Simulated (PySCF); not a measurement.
Gas-phase reaction: SiF4 + SiH2 ⇌ 2 SiHF2

Computed with PySCF and rigid-rotor harmonic-oscillator thermochemistry at 1 bar. † marks an energy on the PBE0/def2-TZVP geometry and frequencies; other levels use their own. MP2 and CCSD(T) freeze the core. 6-31G* has spherical d functions here. Open shells (unrestricted): SiHF2 (multiplicity 2); the rest are closed-shell singlets. B3LYP is the form with VWN-RPA correlation. SiHF2: computed as isolated molecules; such fragments, hydroxides, amides, oligomers or adducts are transient or little studied in the gas. MP2 isn't extrapolated to the basis-set limit. CCSD(T) isn't extrapolated to the basis-set limit.

```tsv
level	ΔH°(298 K), kJ
B3LYP/def2-TZVP†	?
BLYP/def2-TZVP†	?
CCSD(T)/def2-SVP†	?
HF/6-31G*	129
MP2/def2-TZVPP†	?
PBE/def2-SVP	122
PBE0/def2-SVP†	133
PBE0/def2-TZVP	128
```

Problem. What belongs in the gaps?

Solution. 
- B3LYP/def2-TZVP†, ΔH°(298 K), kJ: 138
- BLYP/def2-TZVP†, ΔH°(298 K), kJ: 127
- CCSD(T)/def2-SVP†, ΔH°(298 K), kJ: 171
- MP2/def2-TZVPP†, ΔH°(298 K), kJ: 150
